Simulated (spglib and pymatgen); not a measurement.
**Sm3(GeRh)2: a form to analyse**

Space group Pbcm (No. 57); a = 5.6273 Å, b = 7.9583 Å, c = 13.3777 Å, α = β = γ = 90.00°

```csv
atom,site,symmetry,x,y,z
Sm,8e,1,0.1457,0.3937,0.0994
Sm,4d,..m,0.6352,0.2563,0.2500
Ge,4d,..m,0.1385,0.1089,0.2500
Ge,4c,2..,0.6541,0.2500,0.0000
Rh,8e,1,0.3769,0.0404,0.0919
```

Task: Compute the powder pattern for Mo Kα radiation (λ = 0.71073 Å).

Result: Simulated powder pattern, Mo Kα, λ = 0.71073 Å (kinematic, ideal powder, no thermal factors, no anomalous dispersion; the 30 strongest lines at most, above 1 %, up to 2θ = 45°):

```
2θ (°)  I/Imax (%)          hkl
------  ----------  -----------
11.93           15        (022)
13.75           25        (023)
15.10           55        (114)
15.40           51        (210)
15.56           58        (123)
15.70           24        (211)
15.96           47        (024)
17.03           76        (130)
17.54           20        (124)
17.93          100        (213)
18.34           38        (006)
19.36           21        (133)
21.84           24        (140)
24.03          9.9        (216)
24.55           13        (234)
25.13           24        (136)
25.90           25        (323)
26.50           15        (217)
28.40           15  (153)+(333)
28.67           12  (146)+(306)
29.10           12        (218)
29.26           15        (400)
30.18           17        (340)
31.16           10  (253)+(413)
31.81           12  (219)+(404)
32.24           12  (254)+(048)
32.46           14  (063)+(423)
34.76           10        (406)
39.28           11  (514)+(348)
39.40           13  (270)+(450)
```

The structure is the DFT-relaxed one (GGA, GGA+U or r2SCAN) of Materials Project entry mp-1208959. Analysis: spglib and pymatgen, 0.01 Å.
